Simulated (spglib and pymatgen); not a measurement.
Space group C2 (No. 5); a = 10.426 Å, b = 10.588 Å, c = 7.383 Å, α = γ = 90.00°, β = 134.56°

```csv
atom,site,symmetry,x,y,z
Cs,2b,2,0.5000,0.8740,0.5000
Cs,2a,2,0.0000,0.6361,0.0000
Nb,4c,1,0.2578,0.2584,0.2407
Ni,4c,1,0.0005,0.0006,0.2517
O,4c,1,0.3137,0.3789,0.1336
O,2a,2,0.0000,0.2926,0.0000
O,2b,2,0.5000,0.1841,0.5000
F,4c,1,0.3003,0.3701,0.5021
F,2b,2,0.5000,0.5725,0.5000
F,4c,1,0.2024,0.1239,0.0001
F,4c,1,0.2003,0.1210,0.3923
F,2a,2,0.0000,0.9348,0.0000
```

Which reflections appear in the electron diffraction pattern down [001]?

one of each Friedel pair, out to 0.54 1/Å (kinematic intensities, thin crystal, no double diffraction; above 0.5 % of the strongest):

```json
[
 {"hkl": "020", "g (1/Å)": "0.189", "d (Å)": "5.294", "I (%)": "7.1"},
 {"hkl": "200", "g (1/Å)": "0.269", "d (Å)": "3.715", "I (%)": "9.7"},
 {"hkl": "130", "g (1/Å)": "0.314", "d (Å)": "3.188", "I (%)": "50"},
 {"hkl": "1 -3 0", "g (1/Å)": "0.314", "d (Å)": "3.188", "I (%)": "50"},
 {"hkl": "220", "g (1/Å)": "0.329", "d (Å)": "3.041", "I (%)": "37"},
 {"hkl": "2 -2 0", "g (1/Å)": "0.329", "d (Å)": "3.041", "I (%)": "37"},
 {"hkl": "040", "g (1/Å)": "0.378", "d (Å)": "2.647", "I (%)": "5.3"},
 {"hkl": "310", "g (1/Å)": "0.415", "d (Å)": "2.411", "I (%)": "5.8"},
 {"hkl": "3 -1 0", "g (1/Å)": "0.415", "d (Å)": "2.411", "I (%)": "5.8"},
 {"hkl": "240", "g (1/Å)": "0.464", "d (Å)": "2.156", "I (%)": "5.8"},
 {"hkl": "2 -4 0", "g (1/Å)": "0.464", "d (Å)": "2.156", "I (%)": "5.8"},
 {"hkl": "150", "g (1/Å)": "0.491", "d (Å)": "2.036", "I (%)": "4.6"},
 {"hkl": "1 -5 0", "g (1/Å)": "0.491", "d (Å)": "2.036", "I (%)": "4.6"},
 {"hkl": "330", "g (1/Å)": "0.493", "d (Å)": "2.027", "I (%)": "59"},
 {"hkl": "3 -3 0", "g (1/Å)": "0.493", "d (Å)": "2.027", "I (%)": "59"},
 {"hkl": "400", "g (1/Å)": "0.538", "d (Å)": "1.857", "I (%)": "100"}
]
```

The structure is the DFT-relaxed one (GGA, GGA+U or r2SCAN) of Materials Project entry mp-684827. Analysis: spglib and pymatgen, 0.01 Å.
